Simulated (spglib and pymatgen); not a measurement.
# Yb4Cl6O structure problem

```
Yb4Cl6O
1.0
    8.98508     0.00000     0.00000
   -4.49254     7.78131     0.00000
    0.00000     0.00000     6.78149
Yb Cl O
8 12 2
Direct
  0.66667   0.33333   0.92998
  0.33333   0.66667   0.42998
  0.60231   0.80116   0.00189
  0.80116   0.60231   0.50189
  0.19884   0.80116   0.00189
  0.39769   0.19884   0.50189
  0.19884   0.39769   0.00189
  0.80116   0.19884   0.50189
  0.53539   0.07078   0.21221
  0.46461   0.53539   0.71221
  0.92922   0.46461   0.21221
  0.46461   0.92922   0.71221
  0.53539   0.46461   0.21221
  0.07078   0.53539   0.71221
  0.13852   0.86148   0.38752
  0.27704   0.13852   0.88752
  0.13852   0.27704   0.38752
  0.86148   0.13852   0.88752
  0.72296   0.86148   0.38752
  0.86148   0.72296   0.88752
  0.66667   0.33333   0.60666
  0.33333   0.66667   0.10666
```

**Question.** Give the reciprocal lattice vectors (with 2π) and the volume of the Brillouin zone.

**Answer.** rows in 1/Å:
```
0.6993  0.4037  0.0000
0.0000  0.8075  0.0000
0.0000  0.0000  0.9265
```

Zone volume 0.5232 Å⁻³.

**Question.** Reduce the Γ-centred 3×3×4 Monkhorst–Pack mesh by symmetry and time reversal: how many points are left?

**Answer.** 9 of 36.

**Question.** Give a standard band path and its points in this reciprocal basis.

**Answer.** One answer among several that fit: the path of Hinuma et al. (seekpath, lattice type hP2): Γ–M, M–K, K–Γ, Γ–A, A–L, L–H, H–A, L–M, H–K.

```tsv
point	k1	k2	k3
Γ	0.0000	0.0000	0.0000
M	0.5000	0.0000	0.0000
K	0.3333	0.3333	0.0000
A	0.0000	0.0000	0.5000
L	0.5000	0.0000	0.5000
H	0.3333	0.3333	0.5000
```

Structure: Materials Project mp-554831, relaxed with DFT. By spglib and pymatgen, symprec 0.01 Å.
